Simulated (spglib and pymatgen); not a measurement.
## DyAlSi in I4₁md

Space group I4₁md (No. 109); a = b = 4.0951 Å, c = 14.4958 Å, α = β = γ = 90.00°

| atom | site | symmetry | x | y | z |
|---|---|---|---|---|---|
| Dy | 4a | 2mm. | 0.0000 | 0.0000 | 0.1240 |
| Al | 4a | 2mm. | 0.0000 | 0.0000 | 0.7078 |
| Si | 4a | 2mm. | 0.0000 | 0.0000 | 0.5432 |

In the conventional cell, repeated periodically, the Si atom at (0.0000, 0.0000, 0.5432) of the first cell is replaced by Sc; no atom relaxes.

Give the symmetry of the changed crystal and its independent sites.

Orthorhombic, point group mm2 (order 4, from 8), Pearson symbol oP12. (No energy is implied.) Sites in one of the equivalent settings:

Space group Pmm2 (No. 25); a = 4.0951 Å, b = 4.0951 Å, c = 14.4958 Å, α = 90.00°, β = 90.00°, γ = 90.00°

```
atom  site  symmetry       x       y       z
----  ----  --------  ------  ------  ------
Dy      1c       mm2  0.5000  0.0000  0.8740
Dy      1a       mm2  0.0000  0.0000  0.1240
Al      1d       mm2  0.5000  0.5000  0.2078
Al      1b       mm2  0.0000  0.5000  0.9578
Si      1b       mm2  0.0000  0.5000  0.7932
Si      1d       mm2  0.5000  0.5000  0.0432
Dy      1b       mm2  0.0000  0.5000  0.3740
Dy      1d       mm2  0.5000  0.5000  0.6240
Al      1a       mm2  0.0000  0.0000  0.7078
Al      1c       mm2  0.5000  0.0000  0.4578
Si      1c       mm2  0.5000  0.0000  0.2932
Sc      1a       mm2  0.0000  0.0000  0.5432
```

Structure: Materials Project mp-1225273, relaxed with DFT. Worked out with spglib and pymatgen to 0.01 Å.
